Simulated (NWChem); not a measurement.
Molecule: C2H5ClF2Si; SMILES FC(F)([SiH2]Cl)C

```xyz
11

C     -1.1952    -1.2037     1.0340
C     -0.1175    -1.0459    -0.0001
F     -0.6690    -1.1588    -1.2443
F      0.7847    -2.0741     0.1220
Si     0.9412     0.5610     0.0499
Cl    -0.3232     2.1946    -0.0515
H     -1.9299    -0.3922     0.9413
H     -1.6985    -2.1693     0.8754
H     -0.7643    -1.1843     2.0447
H      1.8547     0.5640    -1.1209
H      1.6909     0.6128     1.3341
```
Atoms are numbered in this order, from 1.

Results from NWChem. Medium grid unless said otherwise, to which SCAN and Minnesota functionals are sensitive. Structure relaxed at the PBE0/def2-SVP level. Hybrids' shares of exact exchange are those that their runs print; pure functionals count as 0. The functionals differ in more than this share.

| row | share of exact exchange | orbital gap (eV) |
|---|---|---|
| PBE/def2-SVP | 0.00 | 6.21 |
| BLYP/def2-SVP | 0.00 | 6.30 |
| TPSSh/def2-SVP | 0.10 | withheld |
| B3LYP/def2-SVP | 0.20 | 8.27 |
| M06-2X/def2-SVP | 0.54 | 10.92 |

Q: Fit a straight line of the last column on the one before it, predict the withheld value, and compare with the run.

A: 
1. Means of the 4 shown rows: x = 0.185, y = 7.925. Slope Σ(x − x̄)(y − ȳ)/Σ(x − x̄)² = 1.686/0.1947 = 8.661; intercept 6.323.
2. The shown rows scatter about the line by 0.128 (root mean square); the largest residual is +0.21, at B3LYP/def2-SVP.
3. At x = 0.10 (TPSSh/def2-SVP; inside the shown range) the line gives 7.19.
4. The run gives 7.54, +0.35 from the line, 2.7 times the scatter.
